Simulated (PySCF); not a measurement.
Gas-phase reaction: 4 SiH₃Cl → Si₂H₆ + 2 SiHCl₂ + 4 H

Method: PySCF energies plus ideal-gas RRHO corrections (1 bar). † marks an energy on the PBE0/def2-TZVP geometry and frequencies; other levels use their own. CCSD(T) freezes the core. 6-31G* has spherical d functions here. Open shells (unrestricted): SiHCl₂ (multiplicity 2), H (multiplicity 2); the rest are closed-shell singlets. B3LYP is the form with VWN-RPA correlation. SiHCl₂: computed as isolated molecules; such fragments, hydroxides, amides, oligomers or adducts are transient or little studied in the gas. CCSD(T) isn't extrapolated to the basis-set limit; its ΔH°(298 K) is 1159.8 kJ in def2-SVP and 1196.8 kJ in def2-TZVPP. The harmonic model lacks anharmonicity and excited electronic states, which grow with temperature; levels with a mode under 35 cm⁻¹ are left out. Internal rotation in Si₂H₆ is treated as a harmonic vibration of one conformer, which makes the entropy rough.

ΔH° and ΔS° at 298 K: B3LYP/6-31G* 1183 kJ, 323 J/K; CCSD(T)/def2-TZVPP† 1197 kJ, 323 J/K; HF/def2-TZVP† 974 kJ, 323 J/K; M06-2X/def2-TZVP† 1174 kJ, 323 J/K.

**Question.** With the heat capacities included, give log10 K (1 bar) at 600, 1200, 1400, 2000, 2500 K from B3LYP/6-31G*, CCSD(T)/def2-TZVPP†, HF/def2-TZVP†, M06-2X/def2-TZVP†.

**Answer.** 
| T (K) | B3LYP/6-31G* | CCSD(T)/def2-TZVPP† | HF/def2-TZVP† | M06-2X/def2-TZVP† |
|---|---|---|---|---|
| 600 | -85.4 | -86.6 | -67.3 | -84.7 |
| 1200 | -32.7 | -33.4 | -23.7 | -32.4 |
| 1400 | -25.1 | -25.7 | -17.4 | -24.9 |
| 2000 | -11.4 | -11.8 | -6.0 | -11.2 |
| 2500 | -5.0 | -5.3 | -0.6 | -4.8 |
